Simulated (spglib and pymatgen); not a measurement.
# Zr2Al3C4 in P6₃/mmc

Space group P6₃/mmc (No. 194); a = b = 3.3456 Å, c = 22.2253 Å, α = β = 90.00°, γ = 120.00°

```tsv
atom	site	symmetry	x	y	z
Zr	4f	3m.	0.3333	0.6667	0.0587
Al	4e	3m.	0.0000	0.0000	0.1598
Al	2d	-6m2	0.6667	0.3333	0.2500
C	4f	3m.	0.6667	0.3333	0.1289
C	2a	-3m.	0.0000	0.0000	0.0000
C	2b	-6m2	0.0000	0.0000	0.2500
```

**Question.** Expand the sites to the full conventional cell.

**Answer.** 18 atoms, in fractional coordinates:

| atom | x | y | z |
|---|---|---|---|
| Zr | 0.3333 | 0.6667 | 0.0587 |
| Zr | 0.3333 | 0.6667 | 0.4413 |
| Zr | 0.6667 | 0.3333 | 0.5587 |
| Zr | 0.6667 | 0.3333 | 0.9413 |
| Al | 0.0000 | 0.0000 | 0.1598 |
| Al | 0.0000 | 0.0000 | 0.3402 |
| Al | 0.0000 | 0.0000 | 0.6598 |
| Al | 0.0000 | 0.0000 | 0.8402 |
| Al | 0.3333 | 0.6667 | 0.7500 |
| Al | 0.6667 | 0.3333 | 0.2500 |
| C | 0.3333 | 0.6667 | 0.6289 |
| C | 0.3333 | 0.6667 | 0.8711 |
| C | 0.6667 | 0.3333 | 0.1289 |
| C | 0.6667 | 0.3333 | 0.3711 |
| C | 0.0000 | 0.0000 | 0.0000 |
| C | 0.0000 | 0.0000 | 0.5000 |
| C | 0.0000 | 0.0000 | 0.2500 |
| C | 0.0000 | 0.0000 | 0.7500 |

Structure: Materials Project mp-567748, relaxed with DFT. Worked out with spglib and pymatgen to 0.01 Å.
